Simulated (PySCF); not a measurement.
Z-matrix (Å, degrees):
```
W
C 1 2.1610
H 2 1.1051 1 111.60
H 2 1.1085 3 108.62 1 -121.97
H 2 1.1107 3 109.18 4 -118.20
C 1 2.1610 2 124.78 3 115.18
H 6 1.1051 1 111.60 2 115.18
H 6 1.1085 7 108.62 1 -121.96
H 6 1.1107 7 109.18 8 -118.20
C 1 2.1635 2 81.57 3 48.72
H 10 1.1053 1 111.50 2 -44.23
H 10 1.1078 11 109.66 3 -93.77
H 10 1.1111 11 107.96 12 -118.31
C 1 2.1635 2 76.06 3 -175.68
H 14 1.1053 1 111.50 2 -173.35
H 14 1.1078 15 109.66 7 -93.78
H 14 1.1111 15 107.96 16 -118.31
Cl 1 2.3581 2 85.13 3 -36.04
Cl 1 2.3581 2 139.97 3 -113.06
```
Charge 0, multiplicity 1.

Problem. What is the computed LUMO, charge on the central atom (Mulliken) and HOMO–LUMO gap (TPSSh-D3(BJ)/def2-TZVP // PBE-D3(BJ)/def2-SVP run with PySCF)?

Solution. 
| Item | Result |
|---|---|
| LUMO | -4.12 eV |
| charge on the central atom (Mulliken) | 0.92 e |
| HOMO–LUMO gap | 3.09 eV |
